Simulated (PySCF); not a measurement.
Gas-phase reaction: 4 C₂F₅ + CCl₄ ⇌ 5 CF₄ + 4 CCl

Energies from PySCF, thermal terms from the rigid-rotor harmonic-oscillator model, ideal gas at 1 bar. † marks an energy on the PBE0/def2-TZVP geometry and frequencies; other levels use their own. MP2 and CCSD(T) freeze the core. 6-31G* has spherical d functions here. Open shells (unrestricted): C₂F₅ (multiplicity 2), CCl (multiplicity 2, electronic degeneracy 4); the rest are closed-shell singlets. Spin-orbit splitting is ignored; it lowers the true energy and changes the entropy of CCl. B3LYP is the form with VWN-RPA correlation. C₂F₅: computed as isolated molecules; such fragments, hydroxides, amides, oligomers or adducts are transient or little studied in the gas. MP2 isn't extrapolated to the basis-set limit; its ΔH°(298 K) is 799.1 kJ in def2-SVP and 812.4 kJ in def2-TZVPP. CCSD(T) isn't extrapolated to the basis-set limit. The harmonic model lacks anharmonicity and excited electronic states, which grow with temperature; levels with a mode under 35 cm⁻¹ are left out. Internal rotation in C₂F₅ is treated as a harmonic vibration of one conformer, which makes the entropy rough.

```json
[
 {"level": "B3LYP/6-31G*", "ΔE electronic, kJ": "793", "ΔH°(298 K), kJ": "763", "ΔS°(298 K), J/K": "527", "ΔG°(800 K), kJ": "350"},
 {"level": "BLYP/def2-TZVP†", "ΔE electronic, kJ": "738", "ΔH°(298 K), kJ": "707", "ΔS°(298 K), J/K": "535", "ΔG°(800 K), kJ": "287"},
 {"level": "CCSD(T)/def2-SVP†", "ΔE electronic, kJ": "732", "ΔH°(298 K), kJ": "701", "ΔS°(298 K), J/K": "535", "ΔG°(800 K), kJ": "282"},
 {"level": "HF/6-31G*", "ΔE electronic, kJ": "570", "ΔH°(298 K), kJ": "535", "ΔS°(298 K), J/K": "545", "ΔG°(800 K), kJ": "107"},
 {"level": "MP2/def2-TZVPP†", "ΔE electronic, kJ": "843", "ΔH°(298 K), kJ": "812", "ΔS°(298 K), J/K": "535", "ΔG°(800 K), kJ": "393"},
 {"level": "PBE0/def2-QZVP†", "ΔE electronic, kJ": "856", "ΔH°(298 K), kJ": "825", "ΔS°(298 K), J/K": "535", "ΔG°(800 K), kJ": "406"},
 {"level": "PBE0/def2-SVP†", "ΔE electronic, kJ": "893", "ΔH°(298 K), kJ": "862", "ΔS°(298 K), J/K": "535", "ΔG°(800 K), kJ": "443"},
 {"level": "PBE0/def2-TZVP", "ΔE electronic, kJ": "856", "ΔH°(298 K), kJ": "825", "ΔS°(298 K), J/K": "535", "ΔG°(800 K), kJ": "406"},
 {"level": "r2SCAN/def2-TZVP†", "ΔE electronic, kJ": "859", "ΔH°(298 K), kJ": "829", "ΔS°(298 K), J/K": "535", "ΔG°(800 K), kJ": "409"},
 {"level": "LDA/def2-TZVP†", "ΔE electronic, kJ": "1082", "ΔH°(298 K), kJ": "1052", "ΔS°(298 K), J/K": "535", "ΔG°(800 K), kJ": "632"}
]
```
ΔH° is lowest at HF/6-31G* and highest at LDA/def2-TZVP†. No reference value is set beside these.
